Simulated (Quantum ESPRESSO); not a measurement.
## K2LiScCl6 (Fm-3m) under strain

```
CELL_PARAMETERS angstrom
      0.00000     5.06300     5.06300
      5.06300     0.00000     5.06300
      5.06300     5.06300     0.00000
ATOMIC_POSITIONS crystal
  K  0.75000 0.75000 0.75000
  K  0.25000 0.25000 0.25000
  Li 0.50000 0.50000 0.50000
  Sc 0.00000 0.00000 0.00000
  Cl 0.75373 0.24627 0.24627
  Cl 0.24627 0.75373 0.75373
  Cl 0.24627 0.75373 0.24627
  Cl 0.75373 0.24627 0.75373
  Cl 0.24627 0.24627 0.75373
  Cl 0.75373 0.75373 0.24627
```
The cell comes from the Materials Project (a computed structure). It is K2LiScCl6 in Fm-3m; whether this form has been observed was not checked. Stability against distortions was not tested. The run has no spin polarisation.

Isotropic strain: all lattice vectors are scaled together, so the volume changes by about three times as much; fractional positions kept.

Method: field gradients by a PBE PAW density (pw.x of a modified build of Quantum ESPRESSO, JTH datasets) with the all-electron reconstruction of Petrilli and co-workers, 25 Ha, k-mesh 4×4×4 through Γ. Values are those of the named site's first atom. Cores are frozen. Against all-electron runs on small test molecules, this scheme's |Vzz| missed by +10 % on K, +6 % on Li, −11 % on Sc, −3 to −9 % on Cl. The structure is static (0 K, no zero-point motion).

Unchanged cell: Vzz Cl (a.u.) = 0.617.

Question: How do these values move along the path (lattice scale factor: 0.98, 1.02)?

Answer: 
| lattice scale factor | Vzz Cl (a.u.) |
|---|---|
| 0.98 | 0.542 |
| 1 | 0.617 |
| 1.02 | 0.688 |
